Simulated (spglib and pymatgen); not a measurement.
Space group Fd-3m, origin choice 1 (No. 227); a = 9.7356 Å, b = 9.7356 Å, c = 9.7356 Å, α = 90.00°, β = 90.00°, γ = 90.00°

```
atom  site  symmetry       x       y       z
----  ----  --------  ------  ------  ------
Ni      8a      -43m  0.0000  0.0000  0.0000
Rh     16d      .-3m  0.6250  0.6250  0.6250
S      32e       .3m  0.3803  0.3803  0.3803
```

Decompose the zone-centre vibrations into irreducible representations and say which are IR or Raman active.

Point group m-3m, 14 atoms in the primitive cell, 42 modes. Γ = A1g + Eg + T1g + 3T2g + 2A2u + 2Eu + 5T1u + 2T2u. Acoustic: T1u. IR active: 4T1u. Raman active: A1g + Eg + 3T2g. Silent: T1g + 2A2u + 2Eu + 2T2u. (Labels as in phonopy's character tables, standard setting.)

The structure is the DFT-relaxed one (GGA, GGA+U or r2SCAN) of Materials Project entry mp-1104381. By spglib and pymatgen, symprec 0.01 Å.
